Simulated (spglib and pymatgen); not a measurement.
Simulated powder pattern, Cu Kα1, λ = 1.54056 Å (kinematic, ideal powder, no thermal factors, no anomalous dispersion; the 14 strongest lines at most, above 1 %, up to 2θ = 90°):

| 2θ (°) | I/Imax (%) |
|---|---|
| 20.65 | 4.2 |
| 29.36 | 100 |
| 42.00 | 29 |
| 47.24 | 1.9 |
| 52.07 | 42 |
| 60.91 | 18 |
| 69.03 | 18 |
| 76.74 | 6.0 |
| 84.21 | 22 |

Problem. Pick the candidate that matches the pattern.
(A) Ba2TbTaO6, Fm-3m (No. 225), a = b = c = 8.5600 Å, α = β = γ = 90.00°
(B) Ba2PrTaO6, Fm-3m (No. 225), a = b = c = 8.7349 Å, α = β = γ = 90.00°
(C) Ba5Ta2Cl2O9, P6₃/mmc (No. 194), a = b = 6.0454 Å, c = 25.0996 Å, α = β = 90.00°, γ = 120.00°
(D) Ba2GdTaO6, Fm-3m (No. 225), a = b = c = 8.5973 Å, α = β = γ = 90.00°

Solution. D, Ba2GdTaO6, Fm-3m (No. 225), a = b = c = 8.5973 Å, α = β = γ = 90.00°

Other candidates: Ba5Ta2Cl2O9, DFT-relaxed, Materials Project mp-559378; Ba2TbTaO6, DFT-relaxed, Materials Project mp-1207065; Ba2PrTaO6, DFT-relaxed, Materials Project mp-1205670.

Structure: Materials Project mp-1205547, relaxed with DFT. (spglib and pymatgen; tolerance 0.01 Å.)
